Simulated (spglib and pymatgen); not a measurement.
Space group Pbcm (No. 57); a = 3.043 Å, b = 9.837 Å, c = 9.067 Å, α = β = γ = 90.00°

```tsv
atom	site	symmetry	x	y	z
Mg	4d	..m	0.1241	0.6507	0.2500
Cu	8e	1	0.3469	0.3849	0.0698
O	8e	1	0.3651	0.0440	0.1169
O	4c	2..	0.0074	0.7500	0.0000
O	4d	..m	0.3711	0.2987	0.2500
```

The cell is strained by -2 % along [111]; perpendicular directions and fractional coordinates are kept.

**Question.** What space group results, and how do the sites split?

**Answer.** Triclinic, point group -1 (order 2, from 8), Pearson symbol aP28. Geometry alone; nothing is said of energy. Sites in one of the equivalent settings:

Space group P-1 (No. 2); a = 3.040 Å, b = 8.989 Å, c = 9.736 Å, α = 91.10°, β = 90.36°, γ = 90.34°

```csv
atom,site,symmetry,x,y,z
Mg,2i,1,0.8759,0.2500,0.1507
Mg,2i,1,0.1241,0.2500,0.6507
Cu,2i,1,0.3469,0.0698,0.3849
Cu,2i,1,0.3469,0.4302,0.3849
Cu,2i,1,0.3469,0.9302,0.1151
Cu,2i,1,0.3469,0.5698,0.1151
O,2i,1,0.3651,0.6169,0.4560
O,2i,1,0.6349,0.1169,0.5440
O,2i,1,0.3651,0.3831,0.0440
O,2i,1,0.3651,0.1169,0.0440
O,2i,1,0.0074,0.5000,0.7500
O,2i,1,0.0074,0.0000,0.7500
O,2i,1,0.3711,0.7500,0.2013
O,2i,1,0.3711,0.2500,0.2987
```

The structure is the DFT-relaxed one (GGA, GGA+U or r2SCAN) of Materials Project entry mp-1041631. By spglib and pymatgen, symprec 0.01 Å.
